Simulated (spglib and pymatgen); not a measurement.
Space group Pm-3m (No. 221); a = b = c = 3.8271 Å, α = β = γ = 90.00°

| atom | site | symmetry | x | y | z |
|---|---|---|---|---|---|
| In | 1a | m-3m | 0.0000 | 0.0000 | 0.0000 |
| Co | 3c | 4/mm.m | 0.0000 | 0.5000 | 0.5000 |
| N | 1b | m-3m | 0.5000 | 0.5000 | 0.5000 |

### Question
Expand the sites to the full conventional cell.

### Answer
5 atoms, in fractional coordinates:

```
atom       x       y       z
----  ------  ------  ------
In    0.0000  0.0000  0.0000
Co    0.0000  0.5000  0.5000
Co    0.5000  0.0000  0.5000
Co    0.5000  0.5000  0.0000
N     0.5000  0.5000  0.5000
```

Structure: Materials Project mp-1068786, relaxed with DFT. Worked out with spglib and pymatgen to 0.01 Å.
